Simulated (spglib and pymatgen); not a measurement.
```
Pr(CoP3)4
1.0
   -3.91248     3.91248     3.91248
    3.91248    -3.91248     3.91248
    3.91248     3.91248    -3.91248
Pr Co P
1 4 12
Cartesian
  0.00000   0.00000   0.00000
  1.95624   1.95624  -1.95624
  1.95624   1.95624   1.95624
  1.95624  -1.95624   1.95624
 -1.95624   1.95624   1.95624
  2.75986   3.91248  -1.14714
  1.15262   0.00000   5.05962
  1.15262   0.00000   2.76534
  2.75986   3.91248   1.14714
 -1.14714   2.75986   3.91248
  5.05962   1.15262   0.00000
  2.76534   1.15262   0.00000
  1.14714   2.75986   3.91248
  3.91248  -1.14714   2.75986
  0.00000   5.05962   1.15262
  0.00000   2.76534   1.15262
  3.91248   1.14714   2.75986
```

Q: Compute the reciprocal basis b1, b2, b3 (a_i·b_j = 2π δ_ij).

A: rows in 1/Å:
```
0.0000  0.8030  0.8030
0.8030  0.0000  0.8030
0.8030  0.8030  0.0000
```

Zone volume 1.035 Å⁻³.

Q: Reduce the Γ-centred 6×6×6 Monkhorst–Pack mesh by symmetry and time reversal: how many points are left?

A: 18 of 216.

Structure: Materials Project mp-1105673, relaxed with DFT. By spglib and pymatgen, symprec 0.01 Å.
